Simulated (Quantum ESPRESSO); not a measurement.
**Habitual settings against a tight run: KRuF6 (P1, 8 atoms in the cell)**

Self-consistent single point.

```yaml
crystal:
  lattice:
    - [3.74311, 2.16109, 2.43399]
    - [-3.74311, 2.16109, 2.43399]
    - [0.00000, -4.32217, 2.43399]
  atoms:
    - { symbol: K, position: [0.47729, 0.50918, 0.49882] }
    - { symbol: Ru, position: [0.98563, 0.00977, 0.01062], spin: 2.0 }
    - { symbol: F, position: [0.26270, 0.25365, 0.93765] }
    - { symbol: F, position: [0.72667, 0.71755, 0.09229] }
    - { symbol: F, position: [0.92874, 0.27528, 0.25363] }
    - { symbol: F, position: [0.09773, 0.72951, 0.72752] }
    - { symbol: F, position: [0.28953, 0.92241, 0.26312] }
    - { symbol: F, position: [0.73171, 0.08266, 0.71635] }
```
(The spins are starting values, not results.)

Method: LDA (PZ), GBRV 1.5 ultrasoft (LDA) pseudopotentials (plane waves; Quantum ESPRESSO 7.5).

Base settings: ecutwfc = 40 Ry; ecutrho = 320 Ry; occupations = smearing; smearing = gauss; degauss = 0.0036749 Ry; nspin = 2; potentials = {K: k_lda_v1.4.uspp.F.UPF, Ru: ru_lda_v1.2.uspp.F.UPF, F: f_lda_v1.4.uspp.F.UPF}; K_POINTS = automatic 3 3 3 0 0 0; conv_thr = 1e-10 Ry; mixing_beta = 0.3.

Tight run (finer mesh or higher cutoff; not a proven limit): ecutwfc: 40 Ry → 56 Ry; ecutrho: 320 Ry → 448 Ry; conv_thr: 1e-10 Ry → 7.3e-11 Ry; K_POINTS: automatic 3 3 3 0 0 0 → automatic 5 5 5 0 0 0. It gave top of the valence band (on the code's own zero) 2.46 eV; gap on the k-point mesh 0.84 eV; pressure -3.82 GPa; largest force (vector length) 7.047 eV/Å; size of the cell's spin moment 3.00 μB; site moments (μB, in the program's spheres or projections) K 0.00, Ru 1.35, F 0.14, F 0.15, F 0.19, F 0.09, F 0.10, F 0.14.

Quick runs, as changes from the base:
- A: the base itself
- B: ecutwfc: 40 Ry → 28 Ry; ecutrho: 320 Ry → 224 Ry; smearing: gauss → mp; degauss: 0.0036749 Ry → 0.0147 Ry; K_POINTS: automatic 3 3 3 0 0 0 → automatic 4 4 4 0 0 0

Gaps are read on each run's own mesh, which may miss the band edges.

The count of work is k-points × plane waves × bands × iterations; it is no time. Core times come from one kind of shared machine and are given to one figure; runs under 30 s give none.

The starting cell comes from a database of computed structures (which also holds hypothetical and non-ambient phases and stackings), without a prior relaxation at this level. Its atoms were displaced at random from the sites of space group no. 166. With one magnetic atom in the cell only a parallel order is possible. In the base run, with a pressure of about -5 GPa the cell is away from its equilibrium volume at this level. In the base run, forces exceed 1 eV/Å.

| run | energy less tight (meV/atom) | pressure less tight (GPa) | largest miss in a force vector (eV/Å) | gap on the mesh less tight (eV) | count of work / tight | core time / tight (rough) |
|---|---|---|---|---|---|---|
| A | 8.1 | -0.71 | 0.015 | 0.061 | 0.13 | 0.2 |
| B | 416.1 | -25.65 | 0.295 | -0.027 | 0.19 | 0.2 |

Among the runs at the tight run's level, the energy misses run from 8.1 to 416.1 meV/atom.

Left out of this page: 3 runs of the series outside the window shown, repeating another row's setting, or not comparable.
